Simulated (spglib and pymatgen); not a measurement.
An unreduced description of a crystal follows.

```
CELL_PARAMETERS angstrom
      4.45199     7.71107     0.00000
      4.45199    -7.71107     7.07319
      4.45199     7.71107    -7.07319
ATOMIC_POSITIONS crystal
  Ba 0.86577 0.52514 0.30594
  Ba 0.86577 0.01245 0.79326
  Ba 0.53667 0.18335 0.46415
  Ba 0.02398 0.69603 0.97684
  Ba 0.35308 0.52514 0.30594
  Ba 0.02398 0.18335 0.46415
  Ca 0.36154 0.02091 0.80172
  Ca 0.52821 0.68758 0.96838
```

Q: Find the space group, the conventional cell and the occupied Wyckoff positions.

A: Hexagonal, point group 6/mmm, Pearson symbol hP8; the primitive cell holds 8 atoms. Sites, in one of the equivalent choices of origin:

Space group P6₃/mmc (No. 194); a = 8.904 Å, b = 8.904 Å, c = 7.073 Å, α = 90.00°, β = 90.00°, γ = 120.00°

```csv
atom,site,symmetry,x,y,z
Ba,6h,mm2,0.1709,0.3418,0.2500
Ca,2d,-6m2,0.6667,0.3333,0.2500
```

Coordinates from mp-1183374 of the Materials Project (computed, not measured). By spglib and pymatgen, symprec 0.01 Å.
